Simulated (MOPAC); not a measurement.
Input for MOPAC: PM3 on CH6SiSn (SMILES [CH3][Sn][SiH3]), a point of a torsion scan.

```
PM3 1SCF PRECISE CHARGE=0 THREADS=1
CH6SiSn

C      1.80360623 1    -0.09872705 1     0.10442426 1
Sn     0.43750223 1     0.87997994 1    -1.39835701 1
Si    -1.71131973 1     0.13394534 1    -0.10723701 1
H      1.60906027 1    -1.16864608 1     0.17471822 1
H      2.85963847 1     0.02121651 1    -0.13649595 1
H      1.65211712 1     0.31536302 1     1.10100356 1
H     -1.81609855 1     0.63705097 1     1.27366507 1
H     -1.87678502 1    -1.32310202 1     0.03666193 1
H     -2.98974621 1     0.55474307 1    -0.71141760 1
```

It printed:

```
*******************************************************************************
 **                                                                           **
 **                              MOPAC v23.2.5                                **
 **                                                                           **
 *******************************************************************************
 ** MOPAC's Digital Object Identifier: https://doi.org/10.5281/zenodo.6511958 **
 **                                                                           **
 ** Please cite the open-source release paper for use of this MOPAC version:  **
 ** J. E. Moussa and J. J. P. Stewart (2026)                                  **
 ** MOPAC: An open-source semiempirical molecular orbital program             **
 ** J. Open Source Softw., 11(119), 8025, https://doi.org/10.21105/joss.08025 **
 *******************************************************************************

                              PM3 CALCULATION RESULTS

 *******************************************************************************
 *  PM3        - The PM3 Hamiltonian to be used
 *
 *
 *
 *                 CHARGE ON SYSTEM = 0
 *
 *
 *
 *  PRECISE    - TIGHTER CRITERIA TO BE USED
 *  1SCF       - DO 1 SCF AND THEN STOP
 *  THREADS=1  - MULTI-THREADING NOT USED
 *  T=         - A TIME OF 172800.0 SECONDS REQUESTED
 *  DUMP=N     - RESTART FILE WRITTEN EVERY 7200.0 SECONDS REQUESTED
 *******************************************************************************
PM3 1SCF PRECISE CHARGE=0 THREADS=1
 CH6SiSn

   ATOM   CHEMICAL          X               Y               Z
  NUMBER   SYMBOL      (ANGSTROMS)     (ANGSTROMS)     (ANGSTROMS)

     1       C          1.80360623  *  -0.09872705  *   0.10442426  *
     2      Sn          0.43750223  *   0.87997994  *  -1.39835701  *
     3      Si         -1.71131973  *   0.13394534  *  -0.10723701  *
     4       H          1.60906027  *  -1.16864608  *   0.17471822  *
     5       H          2.85963847  *   0.02121651  *  -0.13649595  *
     6       H          1.65211712  *   0.31536302  *   1.10100356  *
     7       H         -1.81609855  *   0.63705097  *   1.27366507  *
     8       H         -1.87678502  *  -1.32310202  *   0.03666193  *
     9       H         -2.98974621  *   0.55474307  *  -0.71141760  *



          CARTESIAN COORDINATES

    NO.       ATOM           X           Y           Z

     1         C          1.8036     -0.0987      0.1044
     2        Sn          0.4375      0.8800     -1.3984
     3        Si         -1.7113      0.1339     -0.1072
     4         H          1.6091     -1.1686      0.1747
     5         H          2.8596      0.0212     -0.1365
     6         H          1.6521      0.3154      1.1010
     7         H         -1.8161      0.6371      1.2737
     8         H         -1.8768     -1.3231      0.0367
     9         H         -2.9897      0.5547     -0.7114

  H: (PM3): J. J. P. STEWART, J. COMP. CHEM. 10, 209 (1989).
  C: (PM3): J. J. P. STEWART, J. COMP. CHEM. 10, 209 (1989).
 Si: (PM3): J. J. P. STEWART, J. COMP. CHEM. 10, 209 (1989).
 Sn: (PM3): J. J. P. STEWART, J. COMP. CHEM. 12, 320-341 (1991).

           Empirical Formula: C H6 Sn Si  =     9 atoms



      MOLECULAR POINT GROUP   :   Cs


      RHF CALCULATION, NO. OF DOUBLY OCCUPIED LEVELS = 9


 -------------------------------------------------------------------------------
 PM3 1SCF PRECISE CHARGE=0 THREADS=1
 CH6SiSn



     1SCF WAS SPECIFIED, SO BFGS WAS NOT USED
     SCF FIELD WAS ACHIEVED


                              PM3 CALCULATION
                                                       MOPAC v23.2.5 Linux




          FINAL HEAT OF FORMATION =         36.04724 KCAL/MOL =     150.82165 KJ/MOL


          COSMO AREA              =        140.19 SQUARE ANGSTROMS
          COSMO VOLUME            =        138.36 CUBIC ANGSTROMS

          IONIZATION POTENTIAL    =          8.782201 EV
          HOMO LUMO ENERGIES (EV) =         -8.782 -2.099
          NO. OF FILLED LEVELS    =          9
          MOLECULAR WEIGHT        =        164.8339         POINT GROUP:  Cs

          MOLECULAR DIMENSIONS (Angstroms)

            Atom       Atom       Distance
            H     9    H     5     5.90174
           Sn     2    H     7     2.91027
           Sn     2    H     8     2.12507


          SCF CALCULATIONS        =          1





   ATOM   CHEMICAL          X               Y               Z
  NUMBER   SYMBOL      (ANGSTROMS)     (ANGSTROMS)     (ANGSTROMS)

     1       C          1.80360623  *  -0.09872705  *   0.10442426  *
     2      Sn          0.43750223  *   0.87997994  *  -1.39835701  *
     3      Si         -1.71131973  *   0.13394534  *  -0.10723701  *
     4       H          1.60906027  *  -1.16864608  *   0.17471822  *
     5       H          2.85963847  *   0.02121651  *  -0.13649595  *
     6       H          1.65211712  *   0.31536302  *   1.10100356  *
     7       H         -1.81609855  *   0.63705097  *   1.27366507  *
     8       H         -1.87678502  *  -1.32310202  *   0.03666193  *
     9       H         -2.98974621  *   0.55474307  *  -0.71141760  *

                             CARTESIAN COORDINATES

   1    C        1.803606230    -0.098727050     0.104424260
   2   Sn        0.437502230     0.879979940    -1.398357010
   3   Si       -1.711319730     0.133945340    -0.107237010
   4    H        1.609060270    -1.168646080     0.174718220
   5    H        2.859638470     0.021216510    -0.136495950
   6    H        1.652117120     0.315363020     1.101003560
   7    H       -1.816098550     0.637050970     1.273665070
   8    H       -1.876785020    -1.323102020     0.036661930
   9    H       -2.989746210     0.554743070    -0.711417600


           Empirical Formula: C H6 Sn Si  =     9 atoms



      MOLECULAR POINT GROUP   :   Cs


                  EIGENVALUES
 -28.48092 -16.32360 -13.72963 -13.68696 -12.93823 -11.71084 -11.64643  -9.95388
  -8.78220  -2.09937  -1.18510   0.61150   1.72648   1.98278   2.05656   4.43752
   4.49449   4.52446


              NET ATOMIC CHARGES AND DIPOLE CONTRIBUTIONS

  ATOM NO.   TYPE          CHARGE      No. of ELECS.   s-Pop       p-Pop
    1          C          -0.461482        4.4615     1.21254     3.24894
    2         Sn           0.607828        3.3922     1.83662     1.55555
    3         Si           0.054200        3.9458     1.08859     2.85721
    4          H           0.062392        0.9376     0.93761
    5          H           0.058016        0.9420     0.94198
    6          H           0.062347        0.9377     0.93765
    7          H          -0.125669        1.1257     1.12567
    8          H          -0.125657        1.1257     1.12566
    9          H          -0.131975        1.1320     1.13197
 DIPOLE           X         Y         Z       TOTAL
 POINT-CHG.     2.732     2.635    -4.338     5.764
 HYBRID        -1.209    -2.344     3.801     4.626
 SUM            1.523     0.291    -0.537     1.641


          ATOMIC ORBITAL ELECTRON POPULATIONS

     Atom    s        px        py        pz
    1  C   1.21254   1.08569   1.06186   1.10139
    2 Sn   1.83662   0.65628   0.27980   0.61947
    3 Si   1.08859   1.02687   0.89897   0.93137
    4  H   0.93761
    5  H   0.94198
    6  H   0.93765
    7  H   1.12567
    8  H   1.12566
    9  H   1.13197

 **********************
 *                    *
 * JOB ENDED NORMALLY *
 *                    *
 **********************




 == MOPAC DONE ==
```

The run finished.

Cost: roughly 0.010 core-seconds.
